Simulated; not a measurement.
Job for the program: R-PBE0/def2-TZVPP on C5H6 (SMILES C#CC(=C)C).

Input for the program:
```yaml
crystal:
  periodic: [false, false, false]
  atoms:
    - {symbol: C, position_ang: [-1.76005761, 1.67516714, 0.34288636]}
    - {symbol: C, position_ang: [-0.98837771, 0.77472579, 0.14211592]}
    - {symbol: C, position_ang: [-0.02632171, -0.25583559, -0.08027388]}
    - {symbol: C, position_ang: [-0.40208372, -1.47247429, -0.48610972]}
    - {symbol: C, position_ang: [1.41199409, 0.11756535, 0.16961163]}
    - {symbol: H, position_ang: [-2.45362388, 2.46057165, 0.51606602]}
    - {symbol: H, position_ang: [-1.44161992, -1.71404799, -0.65805174]}
    - {symbol: H, position_ang: [0.33001703, -2.25157099, -0.65388554]}
    - {symbol: H, position_ang: [1.55032672, 0.44152476, 1.20334182]}
    - {symbol: H, position_ang: [1.70821625, 0.95160323, -0.47013926]}
    - {symbol: H, position_ang: [2.07153046, -0.72722909, -0.02556161]}
basis:
  gaussian:
    orbitals: def2-TZVPP
hamiltonian:
  xc: {name: PBE0}
scf: {lower_state_search: off}
```

The head of its log:

```
WARN dft: RAYON_NUM_THREADS=2 ignored (pool sized by the plan → 2); use --threads N
Functional definition: PBE0
these checks for a lower state are left out or cut short: stability, starts, cluster_reference, orbital_swaps, neighbouring_geometries, increment
integrals: 0.13 GiB planned
1254 factors; their error is unknown
mean field: 1.37 GiB planned
mean field evaluation 1: about -5267.0609 eV, gradient 6.0e1 eV
mean field evaluation 2: about -5266.4062 eV, gradient 6.0e1 eV
```

Q: What total energy does the run end on?

A: -193.8793 hartree.
